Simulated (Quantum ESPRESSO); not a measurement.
# Collinear magnetic orders of MnAgO2 with Quantum ESPRESSO, part 2 of 3

Does MnAgO2 prefer parallel or opposed moments, or none?

Quantum ESPRESSO 7.5; RPBE; plane waves with GBRV 1.5 PBE potentials, no spin-orbit coupling.

So far: Starting point; Run 1, typed as ferro +.

### 3. Run 2, typed as antiferro q=(0,0,1/2) +−

The cell is doubled to 8 atoms to hold this order. The wavevector q is in fractions of the reciprocal vectors of the crystal's primitive cell, as the cells of these inputs are built from it; moments change sign between cells as cos(2π q·R).

File pw.in:

```
&CONTROL
  calculation = 'scf'
  prefix = 'pwscf'
  outdir = './tmp'
  pseudo_dir = './pseudo'
  disk_io = 'nowf'
  tprnfor = .true.
  tstress = .true.
/
&SYSTEM
  ibrav = 0
  nat = 8
  ntyp = 4
  ecutwfc = 40
  ecutrho = 280
  nbnd = 59
  input_dft = 'rpbe'
  occupations = 'smearing'
  smearing = 'fd'
  degauss = 0.00183747
  nspin = 2
  starting_magnetization(1) = 0.3
  starting_magnetization(2) = -0.3
  starting_magnetization(3) = 0
  starting_magnetization(4) = 0
/
&ELECTRONS
  conv_thr = 1.6d-08
  electron_maxstep = 150
  mixing_beta = 0.3
/
ATOMIC_SPECIES
Mn1    54.9380 mn_pbe_v1.5.uspp.F.UPF
Mn2    54.9380 mn_pbe_v1.5.uspp.F.UPF
Ag    107.8682 ag_pbe_v1.4.uspp.F.UPF
O      15.9990 o_pbe_v1.2.uspp.F.UPF
CELL_PARAMETERS bohr
   5.2421774592   -2.7431139242    0.0000000000
   5.2421774592    2.7431139242    0.0000000000
  -4.9605931002    0.0000000000   23.4758827373
ATOMIC_POSITIONS crystal
Mn1     0.5000000000    0.5000000000    0.2500000000
Mn2     0.5000000000    0.5000000000    0.7500000000
Ag      0.0000000000    0.0000000000    0.0000000000
Ag      0.0000000000    0.0000000000    0.5000000000
O       0.1009910600    0.1009910600    0.1678084800
O       0.1009910600    0.1009910600    0.6678084800
O       0.8990089400    0.8990089400    0.3321915200
O       0.8990089400    0.8990089400    0.8321915200
K_POINTS automatic
4 4 1 0 0 0
```

Command:

```bash
> OMP_NUM_THREADS=1 mpirun -n 2 pw.x -nk 2 -in pw.in > pw.out
```

What it wrote:

```text
[banner, memory and clock lines left out]
Program PWSCF v.7.5 starts

     IMPORTANT: XC functional enforced from input :
     Exchange-correlation= RPBE
                           (   1   4  44   4   0   0   0)
     Any further DFT definition will be discarded
     Please, verify this is what you really want

     Message from routine setup:
     using ibrav=0 with symmetry is DISCOURAGED, use correct ibrav instead

     bravais-lattice index     =            0
     lattice parameter (alat)  =       5.9165  a.u.
     unit-cell volume          =     675.1612 (a.u.)^3
     number of atoms/cell      =            8
     number of atomic types    =            4
     number of electrons       =        92.00
     number of Kohn-Sham states=           59
     kinetic-energy cutoff     =      40.0000  Ry
     charge density cutoff     =     280.0000  Ry
     scf convergence threshold =      1.6E-08
     mixing beta               =       0.3000
     number of iterations used =            8  plain     mixing
     Exchange-correlation= RPBE
                           (   1   4  44   4   0   0   0)

     celldm(1)=   5.916511  celldm(2)=   0.000000  celldm(3)=   0.000000
     celldm(4)=   0.000000  celldm(5)=   0.000000  celldm(6)=   0.000000

     crystal axes: (cart. coord. in units of alat)
               a(1) = (   0.886025  -0.463637   0.000000 )
               a(2) = (   0.886025   0.463637   0.000000 )
               a(3) = (  -0.838432   0.000000   3.967859 )

     reciprocal axes: (cart. coord. in units 2 pi/alat)
               b(1) = (  0.564318 -1.078430  0.119244 )
               b(2) = (  0.564318  1.078430  0.119244 )
               b(3) = ( -0.000000  0.000000  0.252025 )

     PseudoPot. # 1 for Mn read from file:
     mn_pbe_v1.5.uspp.F.UPF
     Pseudo is Ultrasoft + core correction, Zval = 15.0

     PseudoPot. # 2 for Mn read from file:
     mn_pbe_v1.5.uspp.F.UPF
     Pseudo is Ultrasoft + core correction, Zval = 15.0

     PseudoPot. # 3 for Ag read from file:
     ag_pbe_v1.4.uspp.F.UPF
     Pseudo is Ultrasoft + core correction, Zval = 19.0

     PseudoPot. # 4 for O  read from file:
     o_pbe_v1.2.uspp.F.UPF
     Pseudo is Ultrasoft + core correction, Zval =  6.0

     atomic species   valence    mass     pseudopotential
     Mn1              15.00    54.93800     Mn( 1.00)
     Mn2              15.00    54.93800     Mn( 1.00)
     Ag               19.00   107.86820     Ag( 1.00)
     O                 6.00    15.99900     O ( 1.00)

     Starting magnetic structure
     atomic species   magnetization
     Mn1             0.300
     Mn2            -0.300
     Ag              0.000
     O               0.000

      4 Sym. Ops., with inversion, found ( 2 have fractional translation)

   Cartesian axes

     site n.     atom                  positions (alat units)
         1        Mn1    tau(   1) = (   0.6764171   0.0000000   0.9919649  )
         2        Mn2    tau(   2) = (   0.2572010   0.0000000   2.9758946  )
         3        Ag     tau(   3) = (   0.0000000   0.0000000   0.0000000  )
         4        Ag     tau(   4) = (  -0.4192161   0.0000000   1.9839297  )
         5        O      tau(   5) = (   0.0382652   0.0000000   0.6658405  )
         6        O      tau(   6) = (  -0.3809509   0.0000000   2.6497702  )
         7        O      tau(   7) = (   1.3145691  -0.0000000   1.3180893  )
         8        O      tau(   8) = (   0.8953530  -0.0000000   3.3020190  )

     number of k points=     7  Fermi-Dirac smearing, width (Ry)=  0.0018
                       cart. coord. in units 2pi/alat
        k(    1) = (   0.0000000   0.0000000   0.0000000), wk =   0.0625000
        k(    2) = (   0.1410795   0.2696074   0.0298109), wk =   0.2500000
        k(    3) = (  -0.2821590  -0.5392148  -0.0596219), wk =   0.1250000
        k(    4) = (   0.2821590   0.0000000   0.0596219), wk =   0.1250000
        k(    5) = (  -0.1410795  -0.8088222  -0.0298109), wk =   0.2500000
        k(    6) = (   0.0000000  -0.5392148   0.0000000), wk =   0.1250000
        k(    7) = (  -0.5643180   0.0000000  -0.1192437), wk =   0.0625000

     Dense  grid:    53397 G-vectors     FFT dimensions: (  32,  32, 128)

     Smooth grid:    23033 G-vectors     FFT dimensions: (  24,  24, 100)

     Check: negative core charge=   -0.000031
     Generating pointlists ...
     new r_m :   0.2552 (alat units)  1.5099 (a.u.) for type    1
     new r_m :   0.2552 (alat units)  1.5099 (a.u.) for type    2
     new r_m :   0.2751 (alat units)  1.6277 (a.u.) for type    3
     new r_m :   0.2552 (alat units)  1.5099 (a.u.) for type    4

     Initial potential from superposition of free atoms

     starting charge      89.9997, renormalised to      92.0000
     Starting wfcs are   68 randomized atomic wfcs

     Self-consistent Calculation

     iteration #  1     ecut=    40.00 Ry     beta= 0.30
     Davidson diagonalization with overlap
     ethr =  1.00E-02,  avg # of iterations =  2.0

     total energy              =   -1141.68684341 Ry
     estimated scf accuracy    <       6.17784498 Ry

     total magnetization       =    -0.00 Bohr mag/cell
     absolute magnetization    =     8.48 Bohr mag/cell

     iteration #  2     ecut=    40.00 Ry     beta= 0.30
     Davidson diagonalization with overlap
     ethr =  6.72E-03,  avg # of iterations =  2.1

     total energy              =   -1142.96709853 Ry
     estimated scf accuracy    <       1.41302171 Ry

     total magnetization       =     0.00 Bohr mag/cell
     absolute magnetization    =     7.54 Bohr mag/cell

     [... further iterations left out ...]

     iteration # 14     ecut=    40.00 Ry     beta= 0.30
     Davidson diagonalization with overlap
     ethr =  1.58E-10,  avg # of iterations =  2.0

     negative rho (up, down):  3.587E-04 3.587E-04

     total energy              =   -1143.27320232 Ry
     estimated scf accuracy    <       0.00000002 Ry

     total magnetization       =    -0.00 Bohr mag/cell
     absolute magnetization    =     7.92 Bohr mag/cell

     iteration # 15     ecut=    40.00 Ry     beta= 0.30
     Davidson diagonalization with overlap
     ethr =  1.76E-11,  avg # of iterations =  2.0

     negative rho (up, down):  3.589E-04 3.589E-04

     Magnetic moment per site  (integrated on atomic sphere of radius R)
     atom   1 (R=0.255)  charge= 11.8843  magn=  3.2069
     atom   2 (R=0.255)  charge= 11.8843  magn= -3.2069
     atom   3 (R=0.275)  charge= 15.4802  magn= -0.0000
     atom   4 (R=0.275)  charge= 15.4802  magn= -0.0000
     atom   5 (R=0.255)  charge=  5.3528  magn=  0.0461
     atom   6 (R=0.255)  charge=  5.3528  magn= -0.0461
     atom   7 (R=0.255)  charge=  5.3528  magn=  0.0461
     atom   8 (R=0.255)  charge=  5.3528  magn= -0.0461

     End of self-consistent calculation

     [... lines left out ...]
     the Fermi energy is    12.7348 ev

!    total energy              =   -1143.27320240 Ry
     estimated scf accuracy    <          5.3E-09 Ry
     smearing contrib. (-TS)   =      -0.00000481 Ry
     internal energy E=F+TS    =   -1143.27319759 Ry

     The total energy is F=E-TS. E is the sum of the following terms:
     one-electron contribution =    -569.43297941 Ry
     hartree contribution      =     328.01402195 Ry
     xc contribution           =    -140.94788608 Ry
     ewald contribution        =    -760.90635406 Ry

     total magnetization       =     0.00 Bohr mag/cell
     absolute magnetization    =     7.92 Bohr mag/cell

     convergence has been achieved in  15 iterations

     negative rho (up, down):  3.589E-04 3.589E-04

     Forces acting on atoms (cartesian axes, Ry/au):

     atom    1 type  1   force =     0.00000000    0.00000000    0.00000000
     atom    2 type  2   force =     0.00000000    0.00000000    0.00000000
     atom    3 type  3   force =    -0.00000004   -0.00000000   -0.00000499
     atom    4 type  3   force =     0.00000004    0.00000000    0.00000499
     atom    5 type  4   force =     0.00442876   -0.00000000    0.00525054
     atom    6 type  4   force =     0.00442784    0.00000000    0.00525084
     atom    7 type  4   force =    -0.00442876    0.00000000   -0.00525054
     atom    8 type  4   force =    -0.00442784   -0.00000000   -0.00525084

     Total force =     0.013737     Total SCF correction =     0.000065

     Computing stress (Cartesian axis) and pressure

     negative rho (up, down):  3.589E-04 3.589E-04
          total   stress  (Ry/bohr**3)                   (kbar)     P=       82.43
   0.00044522   0.00000000  -0.00001007           65.49        0.00       -1.48
   0.00000000   0.00048924   0.00000000            0.00       71.97        0.00
  -0.00001007  -0.00000000   0.00074652           -1.48       -0.00      109.82
```

The job ended after 50 s (2 MPI ranks of Arm Neoverse V2, shared host; peak memory 0.38 GiB; 1.7 min of CPU time).

Spin moment in the atom's sphere by atom:

```csv
atom,spin moment in the atom's sphere (μB)
Mn1,3.21
Mn2,-3.21
Ag3,0.00
Ag4,0.00
O5,0.05
O6,-0.05
O7,0.05
O8,-0.05
```

Numbers from this step:

```
smearing term TS       : 6.54e-5 eV
pressure               : 8.243 GPa
magnetization          : 0 μB
absolute magnetization : 7.915 μB
final state            : antiferromagnetic
```

Spin density in the ac plane at fractional y = 0.000, with atoms of Ag within 0.2 Å of it.

Ten even steps from '_' (-0.071 e/Å³) to '@' (0.071 e/Å³), each cell a mean:
```
======++++==============++====++
================================
----========================--::
::==============++++======**..__
**++====------====++==----**##**
======--------==============++++
++****++============--------====
++++**%%----==++==============++
::__..++======++++============--
----============================
================================
==++====++++============++++====
++++++====++++++++++++++==++++==
++++++++++++++++++++++++++++++++
****++++++++++++++++++++++++**##
##++++++++++++++====++++++--%%@@
--==++++******++++==++****--::--
++++++********++++++++++++++====
==----==++++++++++++********++++
====--..****++==++++++++++++++==
##@@%%==++++++====++++++++++++**
****++++++++++++++++++++++++++++
++++++++++++++++++++++++++++++++
++==++++====++++++++++++====++++
```
Columns run along a (3.1 Å), rows up along c (12.7 Å). Atoms in or near the plane, at fractional coordinates: Ag at (0.00, 0.00), Ag at (0.00, 0.50).

Valence density in the ac plane at fractional y = 0.000, with atoms of Ag within 0.2 Å of it. It is the smooth field of the valence electrons, not physical close to the nuclei.

Values in e/Å³, 24 rows by 16 columns, each cell a mean:
```
11 11  7  3  1  0  0  0  0  0  0  1  2  5 10 11
 2  1  1  0  0  0  0  0  0  0  0  0  1  1  1  2
 1  1  0  0  0  0  0  0  0  0  0  0  1  1  1  1
 2  1  0  0  0  0  0  0  0  0  1  2  4  5  5  4
 1  1  0  0  0  0  0  0  0  0  1  2  3  4  3  2
 0  0  0  0  0  0  0  0  0  0  0  0  1  1  1  0
 1  1  1  1  1  1  1  0  0  0  0  0  0  0  0  0
 2  3  5  5  4  2  1  0  0  0  0  0  0  0  0  1
 2  3  4  4  2  1  1  0  0  0  0  0  0  0  0  1
 1  1  1  1  0  0  0  0  0  0  0  0  0  0  0  0
 5  5  4  2  1  0  0  0  0  0  0  0  0  1  2  4
10 12 13  6  2  1  0  0  0  0  0  1  2  5 11 12
11 11  7  3  1  0  0  0  0  0  0  1  2  5 10 11
 2  1  1  0  0  0  0  0  0  0  0  0  1  1  1  2
 1  1  0  0  0  0  0  0  0  0  0  0  1  1  1  1
 2  1  0  0  0  0  0  0  0  0  1  2  4  5  5  4
 1  1  0  0  0  0  0  0  0  0  1  2  3  4  3  2
 0  0  0  0  0  0  0  0  0  0  0  0  1  1  1  0
 1  1  1  1  1  1  1  0  0  0  0  0  0  0  0  0
 2  3  5  5  4  2  1  0  0  0  0  0  0  0  0  1
 2  3  4  4  2  1  1  0  0  0  0  0  0  0  0  1
 1  1  1  1  0  0  0  0  0  0  0  0  0  0  0  0
 5  5  4  2  1  0  0  0  0  0  0  0  0  1  2  4
10 12 13  6  2  1  0  0  0  0  0  1  2  5 11 12
```
Columns run along a (3.1 Å), rows up along c (12.7 Å). Atoms in or near the plane, at fractional coordinates: Ag at (0.00, 0.00), Ag at (0.00, 0.50).

### 4. Run 3 (antiferro q=(1/2,1/2,1/2) +−)

This order needs a doubled cell of 8 atoms.

File pw.in:

```
&CONTROL
  calculation = 'scf'
  prefix = 'pwscf'
  outdir = './tmp'
  pseudo_dir = './pseudo'
  disk_io = 'nowf'
  tprnfor = .true.
  tstress = .true.
/
&SYSTEM
  ibrav = 0
  nat = 8
  ntyp = 4
  ecutwfc = 40
  ecutrho = 280
  nbnd = 59
  input_dft = 'rpbe'
  occupations = 'smearing'
  smearing = 'fd'
  degauss = 0.00183747
  nspin = 2
  starting_magnetization(1) = 0.3
  starting_magnetization(2) = -0.3
  starting_magnetization(3) = 0
  starting_magnetization(4) = 0
/
&ELECTRONS
  conv_thr = 1.6d-08
  electron_maxstep = 150
  mixing_beta = 0.3
/
ATOMIC_SPECIES
Mn1    54.9380 mn_pbe_v1.5.uspp.F.UPF
Mn2    54.9380 mn_pbe_v1.5.uspp.F.UPF
Ag    107.8682 ag_pbe_v1.4.uspp.F.UPF
O      15.9990 o_pbe_v1.2.uspp.F.UPF
CELL_PARAMETERS bohr
  10.4843549183   -5.4862278484    0.0000000000
  10.4843549183    0.0000000000    0.0000000000
   2.7618809091   -2.7431139242   11.7379413686
ATOMIC_POSITIONS crystal
Mn1     0.7500000000    0.5000000000    0.5000000000
Mn2     0.2500000000    0.5000000000    0.5000000000
Ag      0.0000000000    0.0000000000    0.0000000000
Ag      0.5000000000    0.0000000000    0.0000000000
O       0.8321915200    0.1009910600    0.3356169600
O       0.3321915200    0.1009910600    0.3356169600
O       0.6678084800    0.8990089400    0.6643830400
O       0.1678084800    0.8990089400    0.6643830400
K_POINTS automatic
2 4 2 0 0 0
```

What it wrote:

```text
     [... lines left out ...]
Program PWSCF v.7.5 starts
     [... lines left out ...]
     number of atoms/cell      =            8
     [... lines left out ...]
     number of electrons       =        92.00
     number of Kohn-Sham states=           59
     kinetic-energy cutoff     =      40.0000  Ry
     charge density cutoff     =     280.0000  Ry
     scf convergence threshold =      1.6E-08
     [... lines left out ...]
      4 Sym. Ops., with inversion, found ( 2 have fractional translation)
     [... lines left out ...]
     number of k points=    10  Fermi-Dirac smearing, width (Ry)=  0.0018
     [... lines left out ...]
     iteration # 14     ecut=    40.00 Ry     beta= 0.30
     [... lines left out ...]
     Magnetic moment per site  (integrated on atomic sphere of radius R)
     atom   1 (R=0.128)  charge= 11.8870  magn=  3.1611
     atom   2 (R=0.128)  charge= 11.8870  magn= -3.1611
     atom   3 (R=0.138)  charge= 15.4795  magn=  0.0000
     atom   4 (R=0.138)  charge= 15.4795  magn=  0.0000
     atom   5 (R=0.128)  charge=  5.3524  magn=  0.0219
     atom   6 (R=0.128)  charge=  5.3524  magn= -0.0219
     atom   7 (R=0.128)  charge=  5.3524  magn=  0.0219
     atom   8 (R=0.128)  charge=  5.3524  magn= -0.0219
     [... lines left out ...]
     the Fermi energy is    12.4803 ev
!    total energy              =   -1143.27588956 Ry
     estimated scf accuracy    <          7.0E-09 Ry
     smearing contrib. (-TS)   =      -0.00000046 Ry
     [... lines left out ...]
     total magnetization       =    -0.00 Bohr mag/cell
     absolute magnetization    =     7.68 Bohr mag/cell
     convergence has been achieved in  14 iterations
     [... lines left out ...]
     Total force =     0.006809     Total SCF correction =     0.000052
     [... lines left out ...]
          total   stress  (Ry/bohr**3)                   (kbar)     P=       74.24
     [... lines left out ...]
```

It took 78 s on 2 MPI ranks; peak memory 0.43 GiB.

Spin moment in the atom's sphere by atom:

```csv
atom,spin moment in the atom's sphere (μB)
Mn1,3.16
Mn2,-3.16
Ag3,0.00
Ag4,0.00
O5,0.02
O6,-0.02
O7,0.02
O8,-0.02
```

Read from the output:

| Quantity | Value |
| --- | --- |
| smearing term TS | 6.20e-6 eV |
| pressure | 7.425 GPa |
| magnetization | 0 μB |
| absolute magnetization | 7.677 μB |
| final state | antiferromagnetic |

(Continued in part 3 of 3.)

[Logs and program files are shortened in this print: banners, set-up blocks, solver, clock and traceback lines can be left out without a mark of their own.]

[Logs are printed without paths, hosts, clocks, repeated set-up lines and the standing remarks that a program may print on its own settings, such as how far it seeks lower states.]

[Hosts, paths, dates, database ids (printed as entryN), source tags and the programs' standing remarks are cut or masked in the printed files.]

[Where a cell is said to come from a database of computed structures, the database is the Materials Project.]
